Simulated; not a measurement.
The volume per atom in a series of structures.

Cell A: Ge (P4₃2₁2), 12 atoms in the cell; this is a cell whose start was taken from, or built on, an entry of a structure database, and that this text hasn't matched to a measured one, k-point mesh 6×6×6 on the run's own vectors.
```
Ge
1.0
    6.01954     0.00000     0.00000
    0.00000     6.01954     0.00000
    0.00000     0.00000     7.13376
Ge
12
Cartesian
  0.52498   0.52498   0.00000
  2.48479   3.53475   5.35032
  5.49456   5.49456   3.56688
  3.53475   2.48479   1.78344
  1.02651   2.22987   1.79624
  0.77990   4.03628   7.14656
  4.99303   3.78967   5.36312
  5.23964   1.98326   3.57968
  4.03628   0.77990  -0.01280
  3.78967   4.99303   1.77064
  1.98326   5.23964   3.55408
  2.22987   1.02651   5.33753
```

Cell B: Ge (Ia-3), 8 atoms in the cell; this is a cell whose start was taken from, or built on, an entry of a structure database, and that this text hasn't matched to a measured one, k-point mesh 8×8×8 on the run's own vectors.
```yaml
crystal:
  lattice:
    - [-3.52960, 3.52960, 3.52960]
    - [3.52960, -3.52960, 3.52960]
    - [3.52960, 3.52960, -3.52960]
  atoms:
    - { symbol: Ge, position: [0.00000, 0.79746, 0.50000] }
    - { symbol: Ge, position: [0.00000, 0.20254, 0.50000] }
    - { symbol: Ge, position: [0.70254, 0.70254, 0.70254] }
    - { symbol: Ge, position: [0.29746, 0.29746, 0.29746] }
    - { symbol: Ge, position: [0.79746, 0.50000, 0.00000] }
    - { symbol: Ge, position: [0.20254, 0.50000, 0.00000] }
    - { symbol: Ge, position: [0.50000, 0.00000, 0.79746] }
    - { symbol: Ge, position: [0.50000, 0.00000, 0.20254] }
```

Computed with an electronic-structure code (plane waves, PAW), its PAW set soft_1. Each column's cells are at rest at that level. No structure search was made; lower ones may exist. The meshes named are those of the closing points.

Values (Å³):

```json
[
 {"cell": "A", "PBE": "21.54", "r2SCAN (own geometry)": "20.88"},
 {"cell": "B", "PBE": "21.99", "r2SCAN (own geometry)": "21.12"}
]
```

With PBE the value of B exceeds that of A by 0.45 Å³. With r2SCAN (own geometry) the value of B exceeds that of A by 0.24 Å³.

The program is a quantum-chemistry and plane-wave code.
